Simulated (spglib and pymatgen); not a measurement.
```yaml
crystal:
  lattice:
    - [7.35621, 0.00000, 0.00000]
    - [-3.67811, 6.37066, 0.00000]
    - [0.00000, 0.00000, 6.23210]
  atoms:
    - { symbol: Rb, position: [0.66667, 0.33333, 0.25000] }
    - { symbol: Rb, position: [0.33333, 0.66667, 0.75000] }
    - { symbol: Ni, position: [0.00000, 0.00000, 0.50000] }
    - { symbol: Ni, position: [0.00000, 0.00000, 0.00000] }
    - { symbol: Br, position: [0.68180, 0.84090, 0.25000] }
    - { symbol: Br, position: [0.31820, 0.15910, 0.75000] }
    - { symbol: Br, position: [0.84090, 0.68180, 0.75000] }
    - { symbol: Br, position: [0.15910, 0.31820, 0.25000] }
    - { symbol: Br, position: [0.15910, 0.84090, 0.25000] }
    - { symbol: Br, position: [0.84090, 0.15910, 0.75000] }
```

Task: Give the reciprocal lattice vectors (with 2π) and the volume of the Brillouin zone.

Result: rows in 1/Å:
```
0.8541  0.4931  0.0000
0.0000  0.9863  0.0000
0.0000  0.0000  1.0082
```

Zone volume 0.8493 Å⁻³.

Task: How many irreducible k-points remain of a Γ-centred 5×5×6 mesh, with time reversal?

Result: 20 of 150.

The structure is the DFT-relaxed one (GGA, GGA+U or r2SCAN) of Materials Project entry mp-27409. (spglib and pymatgen; tolerance 0.01 Å.)
